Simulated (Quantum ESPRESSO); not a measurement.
A self-consistent single point of PtAl2 (I4mm, 3 atoms in the cell) with Quantum ESPRESSO.

Method: PBE, PSlibrary PAW (PBE) pseudopotentials (plane waves; Quantum ESPRESSO).

```
PtAl2
1.0
    2.09577    -2.09577     2.96387
    2.09577     2.09577     2.96387
   -2.09577    -2.09577     2.96387
Al Pt
2 1
Direct
  0.50000   0.75000   0.25000
  0.50000   0.25000   0.75000
  0.01687   0.99157   0.99157
```

Reference input (self-consistent single point, DFT, PBE, plane waves, PSlibrary PAW (PBE) pseudopotentials): ecutwfc = 45 Ry; ecutrho = 450 Ry; occupations = smearing; smearing = gaussian; degauss = 0.0073499 Ry; potentials = {Al: Al.pbe-n-kjpaw_psl.1.0.0.UPF, Pt: Pt.pbe-n-kjpaw_psl.1.0.0.UPF}; K_POINTS = automatic 5 5 5 0 0 0; conv_thr = 1e-10 Ry. This run's input differs from it in these lines:

```diff
@@ -18,3 +18,3 @@
    smearing = 'gaussian',
-   degauss = 0.0073499,
+   degauss = 0.00147,
 /
@@ -31,3 +31,3 @@
 K_POINTS automatic
-5 5 5  0 0 0
+15 15 15  0 0 0
```

Output (repeated stretches shortened):

```
     Self-consistent Calculation

     iteration #  1     ecut=    45.00 Ry     beta= 0.70

     Threshold (ethr) on eigenvalues was too large:
     Diagonalizing with lowered threshold

     total energy              =    -826.44590826 Ry
     estimated scf accuracy    <       0.12850633 Ry

     iteration #  2     ecut=    45.00 Ry     beta= 0.70

     total energy              =    -826.46659519 Ry
     estimated scf accuracy    <       0.17898408 Ry

     iteration #  3     ecut=    45.00 Ry     beta= 0.70

     total energy              =    -826.49836587 Ry
     estimated scf accuracy    <       0.00178455 Ry

   [... 7 blocks of this kind left out ...]

     iteration # 11     ecut=    45.00 Ry     beta= 0.70

     total energy              =    -826.50015549 Ry
     estimated scf accuracy    <          9.9E-10 Ry

     iteration # 12     ecut=    45.00 Ry     beta= 0.70
     End of self-consistent calculation

     Number of k-points >= 100: set verbosity='high' to print the bands.

     the Fermi energy is     9.6185 ev

!    total energy              =    -826.50015549 Ry
     estimated scf accuracy    <          1.9E-11 Ry
     smearing contrib. (-TS)   =      -0.00003335 Ry
     internal energy E=F+TS    =    -826.50012214 Ry

     convergence has been achieved in  12 iterations

     Forces acting on atoms (cartesian axes, Ry/au):

     atom    1 type  1   force =     0.00589704   -0.00589704    0.00000000
     atom    2 type  1   force =     0.00589704   -0.00589704    0.00000000
     atom    3 type  2   force =    -0.01179407    0.01179407    0.00000000

     Total force =     0.020428     Total SCF correction =     0.000001

          total   stress  (Ry/bohr**3)                   (kbar)     P=       12.71
   0.00008538   0.00000299   0.00000000           12.56        0.44        0.00
   0.00000299   0.00008538  -0.00000000            0.44       12.56       -0.00
   0.00000000  -0.00000000   0.00008841            0.00       -0.00       13.00

   JOB DONE.
```

The run converged in 12 iterations. Against the reference run the free energy goes down by 20.1 meV/atom, the pressure goes from 1.57 to 1.27 GPa and the largest force goes from 0.406 to 0.429 eV/Å. The full log also holds: “c_bands:  2 eigenvalues not converged”.

The starting cell has typed, rounded lattice constants, without a prior relaxation at this level. Its lattice was rescaled by up to half a per cent. One atom was moved a little off its site on purpose. Spin-orbit coupling is off. Spin polarisation is off.

Cost on one core of a shared machine: roughly 8 min.
